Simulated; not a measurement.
Input for the program: R-wB97M-V/def2-TZVPPD on CH5N (SMILES CN) with ghost functions, monomers drawn apart or pushed together. Files ending in .json are basis or fitting sets from the Basis Set Exchange.

Input for the program:
```yaml
crystal:
  periodic: [false, false, false]
  atoms:
    - {symbol: C, position_ang: [0.51852381, -0.55453977, 4.00451815]}
    - {symbol: N, position_ang: [-0.59450917, 0.13620131, 3.35497929]}
    - {symbol: H, position_ang: [1.39396360, 0.09645558, 4.00130813]}
    - {symbol: H, position_ang: [0.77380686, -1.44279976, 3.42470943]}
    - {symbol: H, position_ang: [0.32942723, -0.86530452, 5.04004175]}
    - {symbol: H, position_ang: [-0.83721439, 0.98450863, 3.85195856]}
    - {symbol: H, position_ang: [-1.42166988, -0.44759534, 3.33513244]}
basis:
  gaussian:
    orbitals: def2-TZVPPD.json
    ghost_atoms:
      - {symbol: As, position_ang: [0.32977879, 0.00289968, 0.65630725]}
      - {symbol: H, position_ang: [-0.59849015, 1.20804219, 0.64691996]}
      - {symbol: H, position_ang: [0.94950205, 0.40042078, -0.69105620]}
      - {symbol: H, position_ang: [1.40810370, 0.74499583, 1.43212234]}
hamiltonian:
  xc: {name: wB97M-V}
scf: {lower_state_search: off}
```

It printed:

```
Functional definition: wB97M-V
[...]
these checks for a lower state are left out or cut short: stability, starts, cluster_reference, orbital_swaps, neighbouring_geometries, increment
integrals: 0.25 GiB planned
1203 factors; their error is unknown
integrals: 0.28 GiB planned
354 factors; integrals over basis functions are off by at most 3.8e-5 eV
mean field: 1.86 GiB planned
mean field evaluation 1: about -2604.1528 eV, gradient 4.4e1 eV
mean field evaluation 2: about -2604.8693 eV, gradient 4.0e1 eV
mean field evaluation 4: about -2608.0053 eV, gradient 1.2e0 eV
mean field evaluation 8: about -2607.9978 eV, gradient 4.8e-1 eV
mean field evaluation 16: about -2607.9981 eV, gradient 2.0e-5 eV
mean field -2607.99809228 eV, -95.8421621268 hartree, gradient 4.4e-6 eV, S^2 0.000000; 0 other end points of the search recorded, 0 dependent functions left out
reference -2607.99814132 eV, -95.8421639287 hartree; 9, 9 occupied and 255, 255 virtual orbitals, 1203 factors
Total energy: -2607.99814132 eV, -95.8421639287 hartree
Checks for a lower state left out: stability, starts, cluster_reference, orbital_swaps, neighbouring_geometries, increment
```

The run converged.

Cost: about 15 core-seconds (a rough figure).
